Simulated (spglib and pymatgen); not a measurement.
## Ba$_{3}$BiIr$_{2}$O$_{9}$: one structure

Ba3BiIr2O9: monoclinic, a = 6.0298 Å, b = 10.3678 Å, c = 14.9797 Å, α = 90.00°, β = 92.02°, γ = 90.00°.

**Question.** Compute d for (-2 2 1) and (0 2 -1) and their interplanar angle.

**Answer.** d(-2 2 1) = 2.580 Å, d(0 2 -1) = 4.899 Å, angle between normals 64.9°; both lie in the zone [-2 -1 -2].

**Question.** Give the spacings of the planes (-2 0 3) and (3 -2 1) and the angle between them.

**Answer.** d(-2 0 3) = 2.621 Å, d(3 -2 1) = 1.851 Å, angle between normals 136.3°; both lie in the zone [6 11 4].

**Question.** Give the spacings of the planes (-1 3 -1) and (3 0 -1) and the angle between them.

**Answer.** d(-1 3 -1) = 2.930 Å, d(3 0 -1) = 2.000 Å, angle between normals 117.6°; both lie in the zone [-3 -4 -9].

The structure is the DFT-relaxed one (GGA, GGA+U or r2SCAN) of Materials Project entry mp-1194190. By spglib and pymatgen, symprec 0.01 Å.
